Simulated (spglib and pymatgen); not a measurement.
**Sb$_{2}$Au in Pa-3**

Space group Pa-3 (No. 205); a = b = c = 6.7357 Å, α = β = γ = 90.00°

```
atom  site  symmetry       x       y       z
----  ----  --------  ------  ------  ------
Sb      8c       .3.  0.3764  0.3764  0.3764
Au      4a      .-3.  0.0000  0.0000  0.0000
```

Task: Can this crystal be polar, piezoelectric or chiral, and how many independent tensor components has it?

Result: 
```
Property                                                                               Result
------------------------  -------------------------------------------------------------------
Point group                                                                               m-3
Centre of inversion                                                                       yes
Chiral (Sohncke) group                                                                     no
Spontaneous polarisation                                                            forbidden
Dielectric tensor                                       1 independent; non-zero ε11, ε22, ε33
Piezoelectric tensor                                                                 all zero
Elastic tensor            3 independent; non-zero C11, C12, C13, C22, C23, C33, C44, C55, C66
```

(Cartesian frame: a along x, b in the xy plane; Voigt indices.)

Structure: Materials Project mp-738, relaxed with DFT. By spglib and pymatgen, symprec 0.01 Å.
